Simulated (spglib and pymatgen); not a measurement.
Cs$_{3}$IO: hexagonal, a = 8.1154 Å, b = 8.1154 Å, c = 7.2073 Å, α = 90.00°, β = 90.00°, γ = 120.00°.

Compute d for (-1 0 2) and (-1 3 1) and their interplanar angle.

d(-1 0 2) = 3.207 Å, d(-1 3 1) = 2.492 Å, angle between normals 76.9°; both lie in the zone [-6 -1 -3].

Compute d for (211) and (1 -1 0) and their interplanar angle.

d(211) = 2.492 Å, d(1 -1 0) = 7.028 Å, angle between normals 79.8°; both lie in the zone [1 1 -3].

Give the spacings of the planes (113) and (2 1 -1) and the angle between them.

d(113) = 2.067 Å, d(2 1 -1) = 2.492 Å, angle between normals 80.1°; both lie in the zone [-4 7 -1].

The structure is the DFT-relaxed one (GGA, GGA+U or r2SCAN) of Materials Project entry mp-1206444. Worked out with spglib and pymatgen to 0.01 Å.
